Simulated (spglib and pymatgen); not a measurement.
## Na4(NiO2)5 in P-1

Space group P-1 (No. 2); a = 5.106 Å, b = 6.239 Å, c = 6.824 Å, α = 109.79°, β = 96.37°, γ = 106.11°

```tsv
atom	site	symmetry	x	y	z
Na	2i	1	0.1851	0.3786	0.3747
Na	2i	1	0.5997	0.1931	0.1889
Ni	2i	1	0.3988	0.3010	0.7957
Ni	1c	-1	0.0000	0.5000	0.0000
Ni	2i	1	0.7965	0.0979	0.5980
O	2i	1	0.8712	0.0107	0.3260
O	2i	1	0.3287	0.3853	0.0730
O	2i	1	0.1019	0.4072	0.7125
O	2i	1	0.3114	0.8169	0.1398
O	2i	1	0.4816	0.2227	0.5216
```

Question: Expand the sites to the full conventional cell.

Answer: 19 atoms, in fractional coordinates:

```csv
atom,x,y,z
Na,0.1851,0.3786,0.3747
Na,0.8149,0.6214,0.6253
Na,0.4003,0.8069,0.8111
Na,0.5997,0.1931,0.1889
Ni,0.3988,0.3010,0.7957
Ni,0.6012,0.6990,0.2043
Ni,0.0000,0.5000,0.0000
Ni,0.2035,0.9021,0.4020
Ni,0.7965,0.0979,0.5980
O,0.1288,0.9893,0.6740
O,0.8712,0.0107,0.3260
O,0.3287,0.3853,0.0730
O,0.6713,0.6147,0.9270
O,0.1019,0.4072,0.7125
O,0.8981,0.5928,0.2875
O,0.3114,0.8169,0.1398
O,0.6886,0.1831,0.8602
O,0.4816,0.2227,0.5216
O,0.5184,0.7773,0.4784
```

Structure: Materials Project mp-753301, relaxed with DFT. Analysis: spglib and pymatgen, 0.01 Å.
